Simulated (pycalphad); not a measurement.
Computed with pycalphad from the COST 507 light-alloy database (1999), at 1 atm. These are 1990s assessments: newer ones move some temperatures and phases. Diffusion is slow at the low end, where real alloys seldom reach equilibrium.

Task: How does the equilibrium phase assembly of Al-6.465Ti (wt.%) change on cooling from 1577 °C to 227 °C?

Result: 
```
T (°C)        phases above        phases below
------  ------------------  ------------------
1121.3              LIQUID  AL3M_D022 + LIQUID
664.9   AL3M_D022 + LIQUID  AL3M_D022 + FCC_A1
```
Changes were sought between steps of 50 K, so a narrower field can be missed.

Database names, with the compositions (at.%) that they take in these runs: AL3M_D022: Al 75 Ti 25. FCC_A1 is fcc.
